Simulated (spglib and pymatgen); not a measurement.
An unreduced description of a crystal follows.

```cif
data_Li2Zn6
_chemical_formula_sum 'Li2 Zn6'
_space_group_name_H-M_alt 'P 1'
_space_group_IT_number 1
_cell_length_a 6.93921
_cell_length_b 4.33683
_cell_length_c 5.41706
_cell_angle_alpha 90.000
_cell_angle_beta 112.975
_cell_angle_gamma 51.320
loop_
_space_group_symop_operation_xyz
  'x, y, z'
loop_
_atom_site_label
_atom_site_type_symbol
_atom_site_fract_x
_atom_site_fract_y
_atom_site_fract_z
_atom_site_occupancy
Li1 Li 0.24693 0.57686 0.42205 1
Li2 Li 0.58027 0.74353 0.08872 1
Zn1 Zn 0.74615 0.07765 0.42048 1
Zn2 Zn 0.08105 0.24274 0.58793 1
Zn3 Zn 0.24851 0.57529 0.92284 1
Zn4 Zn 0.08105 0.24274 0.09029 1
Zn5 Zn 0.74615 0.07765 0.92284 1
Zn6 Zn 0.57869 0.74511 0.58793 1
```

Q: Reduce this cell to its standard setting and name the space group.

A: Hexagonal, point group 6/mmm, Pearson symbol hP8; the primitive cell holds 8 atoms. Sites, in one of the equivalent choices of origin:

Space group P6₃/mmc (No. 194); a = 5.417 Å, b = 5.417 Å, c = 4.337 Å, α = 90.00°, β = 90.00°, γ = 120.00°

```json
[
 {"atom": "Li", "site": "2d", "symmetry": "-6m2", "x": "0.6667", "y": "0.3333", "z": "0.2500"},
 {"atom": "Zn", "site": "6h", "symmetry": "mm2", "x": "0.1675", "y": "0.3349", "z": "0.2500"}
]
```

Coordinates from mp-975799 of the Materials Project (computed, not measured). By spglib and pymatgen, symprec 0.01 Å.
